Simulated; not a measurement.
# Cost against accuracy: basis.ecutwfc for Hg3H4S2O11 (P1, 40 atoms in the cell)

Cell: a = 5.8270 Å, b = 5.8270 Å, c = 14.8133 Å, α = 95.58°, β = 95.58°, γ = 102.90°.

Level of theory: PBEsol, default PAW files made with PBE (plane waves).

Base settings: basis.ecutwfc = 420 eV; kpoints.mp_grid.grid = 3 3 2; hamiltonian.xc = pbesol; hamiltonian.pseudopotentials = {kind: paw} (the program's default PAW files); scf.occupations.method = gaussian; scf.occupations.width = 0.05 eV.

Misses are taken against the tightest run, 840 eV, which need not be fully converged itself. The energy is the free energy per atom.

The count of work is k-points × plane waves × bands × iterations; it is no time, and leaves out set-up, grids and terms that scale otherwise. Core times come from one kind of shared machine and are given to one figure; runs under 30 s give none.

The program's pressure holds its estimate of the finite-basis (Pulay) stress, which hides part of the cutoff error; the uncorrected pressure shows it.

The starting cell comes from a database of computed structures (which also holds hypothetical and non-ambient phases and stackings), without a prior relaxation at this level. Its atoms were displaced at random from the sites of space group no. 15. In the base run, with a pressure of about -5 GPa the cell is away from its equilibrium volume at this level. In the base run, forces exceed 1 eV/Å. The program's pressure includes its estimate of the finite-basis (Pulay) stress.

The runs (basis.ecutwfc): 170 eV | 210 eV | 250 eV | 295 eV | 335 eV | 380 eV | 420 eV | 485 eV | 545 eV | 630 eV | 735 eV | 840 eV.

Question: Which is the coarsest setting among those run that, with all tighter ones, holds the energy within 2 meV/atom of the reference, and what does it save?

Answer: 485 eV, off by 1.3 meV/atom; it needs 0.44 of the reference's count of work and about 0.4 of the reference's time.

Question: Which is the coarsest setting among those run that, with all tighter ones, holds the energy within 0.5 meV/atom of the reference, and what does it save?

Answer: 630 eV, off by 0.43 meV/atom; its saving against the reference is no more than about a factor of 2 in the count of work.

Question: What does the step from 210 eV to 485 eV buy?

Answer: It takes the miss in the energy from 4000 to 1.3 meV/atom, for 3.2 times the count of work and roughly 3 times the time.

| basis.ecutwfc | energy less reference (meV/atom) | pressure less reference (GPa) | largest difference in the force on any atom (eV/Å) | uncorrected pressure less reference (GPa) | count of work / reference | core time / reference (rough) |
|---|---|---|---|---|---|---|
| 170 eV | 11579.29 | -3.15 | 2.963 | -458.63 | 0.11 | 0.1 |
| 210 eV | 3989.24 | -1.43 | 1.073 | -202.86 | 0.14 | 0.1 |
| 250 eV | 1279.44 | 2.53 | 1.121 | -80.70 | 0.16 | 0.2 |
| 295 eV | 327.01 | 0.59 | 0.288 | -25.72 | 0.21 | 0.3 |
| 335 eV | 93.39 | -0.01 | 0.100 | -8.84 | 0.25 | 0.3 |
| 380 eV | 21.02 | -0.02 | 0.038 | -2.41 | 0.31 | 0.3 |
| 420 eV | 5.32 | 0.01 | 0.027 | -0.62 | 0.35 | 0.3 |
| 485 eV | 1.29 | 0.02 | 0.018 | -0.02 | 0.44 | 0.4 |
| 545 eV | 0.90 | 0.01 | 0.012 | 0.00 | 0.52 | 0.3 |
| 630 eV | 0.43 | 0.01 | 0.006 | 0.00 | 0.65 | 0.5 |
| 735 eV | 0.20 | 0.00 | 0.002 | 0.01 | 0.82 | 0.7 |
| 840 eV | 0.00 | 0.00 | 0.000 | 0.00 | 1.0 | 1 |

Keys are those of the program.
